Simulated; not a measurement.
**Sensitivity of a calculation on NaTl₂GaF₆ (Fm-3m, 10 atoms in the cell) to its settings**

```
CELL_PARAMETERS angstrom
      0.00000     4.25167     4.25167
      4.25167     0.00000     4.25167
      4.25167     4.25167     0.00000
ATOMIC_POSITIONS crystal
  Na 0.50000 0.50000 0.50000
  Tl 0.25000 0.25000 0.25000
  Tl 0.75000 0.75000 0.75000
  Ga 0.00000 0.00000 0.00000
  F  0.22633 0.77367 0.77367
  F  0.77367 0.22633 0.22633
  F  0.77367 0.22633 0.77367
  F  0.22633 0.77367 0.22633
  F  0.77367 0.77367 0.22633
  F  0.22633 0.22633 0.77367
```

Base run A: PBE0, default PAW files made with PBE run with an electronic-structure code, self-consistent single point.

Its settings: basis.ecutwfc = 420 eV; kpoints.mp_grid.grid = 3 3 3; hamiltonian.xc = pbe0; hamiltonian.pseudopotentials = {kind: paw} (the program's default PAW files); scf.occupations.method = fermi_dirac; scf.occupations.width = 0.01 eV.

The starting cell comes from a database of computed structures (which also holds hypothetical and non-ambient phases and stackings), without a prior relaxation at this level. Its lattice was rescaled by a random factor within 2.5 % of one. Spin-orbit coupling is off. The program's pressure includes its estimate of the finite-basis (Pulay) stress. Another mesh or the band path of this cell gives a smaller gap, so this value is not converged in the mesh.

ΔF is the free energy per atom less that of run A. A dash stands where there is no value to compare (another energy zero or no entropy term, no result, no spin, no clean gap, or a mesh too coarse for one). Total energies depend on the potentials, the functional and any Hubbard or dispersion term, so they are compared only between runs that share all of them.

Runs:
- B: hamiltonian.xc: pbe0 → pbesol [PBEsol]
- C: hamiltonian.xc: pbe0 → hse06 [HSE06]
- D: scf.convergence.dr2_threshold: default (1e-07 eV) → 0.0001 eV
- E: scf.mixing.preconditioner: default (the program chose none) → kerker; scf.mixing.q_tf: default → 0.2
- F: scf.mixing.algorithm: default (the program chose MSR1) → msr1
- G: scf.mixing.algorithm: default (the program chose MSR1) → broyden; scf.mixing.beta: default → 0.02

```tsv
run	ΔF (meV/atom)	pressure (GPa)	largest force (eV/Å)	gap on the mesh (eV)
A	0.00	-0.71	0.287	6.977
B	–	-1.87	0.122	4.932
C	–	-0.56	0.284	6.257
D	0.00	-0.71	0.287	6.977
E	0.00	-0.71	0.287	6.977
F	0.00	-0.71	0.287	6.977
G	0.00	-0.71	0.287	6.977
```

Run B against A: The pressure goes from -0.71 to -1.87 GPa, the largest force goes from 0.287 to 0.122 eV/Å and the gap on the mesh goes from 6.977 to 4.932 eV.

Run C against A: The pressure goes from -0.71 to -0.56 GPa, the largest force hardly changes (0.287 to 0.284 eV/Å) and the gap on the mesh goes from 6.977 to 6.257 eV.

Run D against A: The free energy hardly moves (within 1 meV/atom), the pressure stays at -0.71 GPa, the largest force stays at 0.287 eV/Å and the gap on the mesh stays at 6.977 eV.

Keys are those of the program.
